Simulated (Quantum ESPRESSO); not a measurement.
```cif
data_HGaSnSr
_chemical_formula_sum 'H1 Ga1 Sr1 Sn1'
_space_group_name_H-M_alt 'P3m1'
_space_group_IT_number 156
_space_group_name_Hall 'P 3 -2"'
_cell_length_a 4.42849
_cell_length_b 4.42849
_cell_length_c 5.00123
_cell_angle_alpha 90.000
_cell_angle_beta 90.000
_cell_angle_gamma 120.000
loop_
_atom_site_label
_atom_site_type_symbol
_atom_site_symmetry_multiplicity
_atom_site_Wyckoff_symbol
_atom_site_fract_x
_atom_site_fract_y
_atom_site_fract_z
_atom_site_occupancy
H1 H 1 a 0.00000 0.00000 0.94335 1
Ga1 Ga 1 a 0.00000 0.00000 0.59741 1
Sr1 Sr 1 b 0.33333 0.66667 0.99883 1
Sn1 Sn 1 c 0.66667 0.33333 0.44970 1
```

Cell and atoms were relaxed with PBEsol from Materials Project entry mp-978852, within its symmetry.

Problem. What does PBE (Quantum ESPRESSO, PseudoDojo norm-conserving, 80 Ry, without SOC) give for the electronic structure near the Fermi level?

Solution. The PBE gap is 0.48 eV; at least one edge lies off the plotted path, at a point of the SCF mesh. The smallest direct gap is 0.62 eV. Spin-orbit splittings are left out.
